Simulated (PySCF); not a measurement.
Gas-phase reaction: SnHF3 + Cl2 ⇌ SnCl2 + HF + 2 F

Computed with PySCF and rigid-rotor harmonic-oscillator thermochemistry at 1 bar. † marks an energy on the PBE0/def2-TZVP geometry and frequencies; other levels use their own. MP2 freezes the core. Open shells (unrestricted): F (multiplicity 2, electronic degeneracy 6); the rest are closed-shell singlets. Spin-orbit splitting is ignored; it lowers the true energy and changes the entropy of F. Sn: scalar-relativistic def2 core potential, no spin-orbit coupling. SnHF3: computed as isolated molecules; such fragments, hydroxides, amides, oligomers or adducts are transient or little studied in the gas. MP2 isn't extrapolated to the basis-set limit; its ΔH°(298 K) is 446.9 kJ in def2-SVP and 474.8 kJ in def2-TZVPP. The harmonic model lacks anharmonicity and excited electronic states, which grow with temperature; levels with a mode under 35 cm⁻¹ are left out. Soft modes under 120 cm⁻¹ make the harmonic entropy rough for SnCl2.

ΔH° and ΔS° at 298 K: BLYP/def2-TZVP† 471 kJ, 265 J/K; HF/def2-TZVP† 192 kJ, 265 J/K; M06-2X/def2-TZVP† 484 kJ, 265 J/K; MP2/def2-SVP† 447 kJ, 265 J/K; MP2/def2-TZVPP† 475 kJ, 265 J/K; PBE/def2-SVP 476 kJ, 263 J/K.

Q: With the heat capacities included, give log10 K (1 bar) at 500, 600, 1200, 1400, 2500 K from BLYP/def2-TZVP†, HF/def2-TZVP†, M06-2X/def2-TZVP†, MP2/def2-SVP†, MP2/def2-TZVPP†, PBE/def2-SVP.

A: 
```tsv
T (K)	BLYP/def2-TZVP†	HF/def2-TZVP†	M06-2X/def2-TZVP†	MP2/def2-SVP†	MP2/def2-TZVPP†	PBE/def2-SVP
500	-35.3	-6.2	-36.7	-32.8	-35.7	-35.9
600	-27.1	-2.8	-28.2	-25.0	-27.4	-27.6
1200	-6.6	5.5	-7.2	-5.5	-6.7	-7.0
1400	-3.7	6.7	-4.2	-2.8	-3.8	-4.0
2500	3.9	9.7	3.6	4.4	3.8	3.6
```
